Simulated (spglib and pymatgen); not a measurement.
CaNiAsHO5 in P2₁2₁2₁

```cif
data_H4As4Ca4Ni4O20
_chemical_formula_sum 'Ca4 Ni4 H4 As4 O20'
_space_group_name_H-M_alt 'P212121'
_space_group_IT_number 19
_space_group_name_Hall 'P 2ac 2ab'
_cell_length_a 5.99952
_cell_length_b 7.52680
_cell_length_c 9.01506
_cell_angle_alpha 90.000
_cell_angle_beta 90.000
_cell_angle_gamma 90.000
loop_
_atom_site_label
_atom_site_type_symbol
_atom_site_symmetry_multiplicity
_atom_site_Wyckoff_symbol
_atom_site_fract_x
_atom_site_fract_y
_atom_site_fract_z
_atom_site_occupancy
Ca1 Ca 4 a 0.47480 0.37240 0.17330 1
Ni1 Ni 4 a 0.25670 0.24250 0.50360 1
H1 H 4 a 0.51180 0.01030 0.01850 1
As1 As 4 a 0.01670 0.12070 0.17950 1
O1 O 4 a 0.01000 0.43930 0.44000 1
O2 O 4 a 0.08690 0.28890 0.05920 1
O3 O 4 a 0.23240 0.64810 0.22650 1
O4 O 4 a 0.24680 0.10840 0.29500 1
O5 O 4 a 0.49860 0.39640 0.42700 1
```

Do the factor-group analysis of the Γ-point phonons.

Point group 222, 36 atoms in the primitive cell, 108 modes. Γ = 27A + 27B1 + 27B2 + 27B3. Acoustic: B1 + B2 + B3. IR active: 26B1 + 26B2 + 26B3. Raman active: 27A + 26B1 + 26B2 + 26B3. Silent: none. (Labels as in phonopy's character tables, standard setting.)

Structure: Materials Project mp-505457, relaxed with DFT. Analysis: spglib and pymatgen, 0.01 Å.
